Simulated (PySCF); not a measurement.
C₃H₈O, triplet, at the geometry of the source list (a higher spin typed on purpose: for a closed-shell molecule this is an excited state); MP2/6-31G (PySCF).

PySCF was given this input:
```python
from pyscf import gto, scf, mp

mol = gto.Mole()
mol.atom = '''
    C    -1.077100    0.685900   -0.085300
    C    -0.007300   -0.395100   -0.243900
    C     1.376400    0.137500    0.109500
    O    -0.259000   -1.496600    0.611100
    H    -0.855000    1.529400   -0.732400
    H    -1.103200    1.028800    0.946000
    H    -2.059500    0.297200   -0.348900
    H    -0.003800   -0.743100   -1.292200
    H     1.383000    0.471700    1.142900
    H     2.112200   -0.652800   -0.002300
    H     1.638800    0.967000   -0.540300
    H    -1.145400   -1.830100    0.435900
'''
mol.basis = '6-31g'
mol.charge = 0
mol.spin = 2
mol.verbose = 4
mol.build()

mf = scf.UHF(mol)
mf.kernel()

pt = mp.MP2(mf)
pt.kernel()
print('E(MP2) = %.10f' % pt.e_tot)
```

Task: Write the output that PySCF gives for this input, abridged.

Result: 
```
PySCF version 2.14.0

[INPUT] verbose = 4
[INPUT] num. atoms = 12
[INPUT] num. electrons = 34
[INPUT] charge = 0
[INPUT] spin (= nelec alpha-beta = 2S) = 2
[INPUT] symmetry False subgroup None
[INPUT] Mole.unit = angstrom
[INPUT] Symbol           X                Y                Z      unit          X                Y                Z       unit  Magmom
[INPUT]  1 C     -1.077100000000   0.685900000000  -0.085300000000 AA   -2.035424008769   1.296163148839  -0.161193638425 Bohr   0.0
[INPUT]  2 C     -0.007300000000  -0.395100000000  -0.243900000000 AA   -0.013795000709  -0.746630791816  -0.460904201781 Bohr   0.0
[INPUT]  3 C      1.376400000000   0.137500000000   0.109500000000 AA    2.601019037851   0.259837342128   0.206925010640 Bohr   0.0
[INPUT]  4 O     -0.259000000000  -1.496600000000   0.611100000000 AA   -0.489439066262  -2.828164118024   1.154811634722 Bohr   0.0
[INPUT]  5 H     -0.855000000000   1.529400000000  -0.732400000000 AA   -1.615715836503   2.890147134910  -1.384035413631 Bohr   0.0
[INPUT]  6 H     -1.103200000000   1.028800000000   0.946000000000 AA   -2.084745860620   1.944150236953   1.787680913839 Bohr   0.0
[INPUT]  7 H     -2.059500000000   0.297200000000  -0.348900000000 AA   -3.891890953542   0.561626604221  -0.659325444861 Bohr   0.0
[INPUT]  8 H     -0.003800000000  -0.743100000000  -1.292200000000 AA   -0.007180959273  -1.404255483164  -2.441904098163 Bohr   0.0
[INPUT]  9 H      1.383000000000   0.471700000000   1.142900000000 AA    2.613491230273   0.891383812957   2.159767987765 Bohr   0.0
[INPUT] 10 H      2.112200000000  -0.652800000000  -0.002300000000 AA    3.991479520306  -1.233613214116  -0.004346370086 Bohr   0.0
[INPUT] 11 H      1.638800000000   0.967000000000  -0.540300000000 AA    3.096883172937   1.827365162454  -1.021019025103 Bohr   0.0
[INPUT] 12 H     -1.145400000000  -1.830100000000   0.435900000000 AA   -2.164492303077  -3.458387780567   0.823731617698 Bohr   0.0

nuclear repulsion = 135.092941794093
number of shells = 36
number of NR pGTOs = 120
number of NR cGTOs = 52
basis = 6-31g
ecp = {}

******** <class 'pyscf.scf.uhf.UHF'> ********
method = UHF
initial guess = minao
damping factor = 0
level_shift factor = 0
DIIS = <class 'pyscf.scf.diis.CDIIS'>
diis_start_cycle = 1
diis_space = 8
diis_damp = 0
SCF conv_tol = 1e-09
SCF conv_tol_grad = None
SCF max_cycles = 50
direct_scf = True
direct_scf_tol = 1e-13
number electrons alpha = 18  beta = 16
Set gradient conv threshold to 3.16228e-05
init E= -193.584802043645

cycle= 1 E= -192.564359891959  delta_E= 1.02  |g|= 0.399  |ddm|= 4.83

cycle= 2 E= -192.639363434029  delta_E= -0.075  |g|= 0.376  |ddm|= 1.57

cycle= 3 E= -192.702536865355  delta_E= -0.0632  |g|= 0.0882  |ddm|= 0.852

cycle= 4 E= -192.729305892275  delta_E= -0.0268  |g|= 0.0865  |ddm|= 0.817
cycle= 5 E= -192.747126441093  delta_E= -0.0178  |g|= 0.0733  |ddm|= 0.651
cycle= 6 E= -192.773987948908  delta_E= -0.0269  |g|= 0.0277  |ddm|= 1.62
cycle= 7 E= -192.773721959191  delta_E= 0.000266  |g|= 0.0253  |ddm|= 0.151
cycle= 8 E= -192.775032876041  delta_E= -0.00131  |g|= 0.00388  |ddm|= 0.354
cycle= 9 E= -192.775067049882  delta_E= -3.42e-05  |g|= 0.00242  |ddm|= 0.06
cycle= 10 E= -192.775073598384  delta_E= -6.55e-06  |g|= 0.00162  |ddm|= 0.0214
cycle= 11 E= -192.775078739206  delta_E= -5.14e-06  |g|= 0.000621  |ddm|= 0.0224
cycle= 12 E= -192.775080452163  delta_E= -1.71e-06  |g|= 0.000455  |ddm|= 0.00565
cycle= 13 E= -192.775081772485  delta_E= -1.32e-06  |g|= 0.000293  |ddm|= 0.00429
cycle= 14 E= -192.775082552523  delta_E= -7.8e-07  |g|= 0.00016  |ddm|= 0.00219
cycle= 15 E= -192.775082741862  delta_E= -1.89e-07  |g|= 7.86e-05  |ddm|= 0.00137
cycle= 16 E= -192.775082778836  delta_E= -3.7e-08  |g|= 2.93e-05  |ddm|= 0.000991
cycle= 17 E= -192.775082781209  delta_E= -2.37e-09  |g|= 1.23e-05  |ddm|= 0.000295
cycle= 18 E= -192.775082781518  delta_E= -3.09e-10  |g|= 6.44e-06  |ddm|= 0.000105
Extra cycle  E= -192.775082781582  delta_E= -6.46e-11  |g|= 4.37e-06  |ddm|= 3.76e-05
converged SCF energy = -192.775082781582  <S^2> = 2.0082192  2S+1 = 3.0054744

******** <class 'pyscf.mp.ump2.UMP2'> ********
nocc = (np.int64(18), np.int64(16)), nmo = (52, 52)
E(UMP2) = -193.144680127717  E_corr = -0.369597346134705
E(SCS-UMP2) = -193.147607966428  E_corr = -0.372525184845778
E_corr(same-spin) = -0.0819134198260022
E_corr(oppo-spin) = -0.287683926308703
E(MP2) = -193.1446801277
```
